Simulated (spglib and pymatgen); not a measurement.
Space group Pnma (No. 62); a = 12.5704 Å, b = 3.8219 Å, c = 9.7416 Å, α = β = γ = 90.00°

```tsv
atom	site	symmetry	x	y	z
Ti	4c	.m.	0.0967	0.2500	0.5311
Tl	4c	.m.	0.1538	0.7500	0.2341
Tl	4c	.m.	0.3973	0.2500	0.3584
O	4c	.m.	0.4425	0.2500	0.0277
O	4c	.m.	0.1976	0.2500	0.4006
O	4c	.m.	0.1537	0.2500	0.7026
```

Expand the sites to the full conventional cell.

24 atoms, in fractional coordinates:

```csv
atom,x,y,z
Ti,0.0967,0.2500,0.5311
Ti,0.4033,0.7500,0.0311
Ti,0.5967,0.2500,0.9689
Ti,0.9033,0.7500,0.4689
Tl,0.1538,0.7500,0.2341
Tl,0.3462,0.2500,0.7341
Tl,0.6538,0.7500,0.2659
Tl,0.8462,0.2500,0.7659
Tl,0.1027,0.7500,0.8584
Tl,0.3973,0.2500,0.3584
Tl,0.6027,0.7500,0.6416
Tl,0.8973,0.2500,0.1416
O,0.0575,0.7500,0.5277
O,0.4425,0.2500,0.0277
O,0.5575,0.7500,0.9723
O,0.9425,0.2500,0.4723
O,0.1976,0.2500,0.4006
O,0.3024,0.7500,0.9006
O,0.6976,0.2500,0.0994
O,0.8024,0.7500,0.5994
O,0.1537,0.2500,0.7026
O,0.3463,0.7500,0.2026
O,0.6537,0.2500,0.7974
O,0.8463,0.7500,0.2974
```

Coordinates from mp-17986 of the Materials Project (computed, not measured). Worked out with spglib and pymatgen to 0.01 Å.
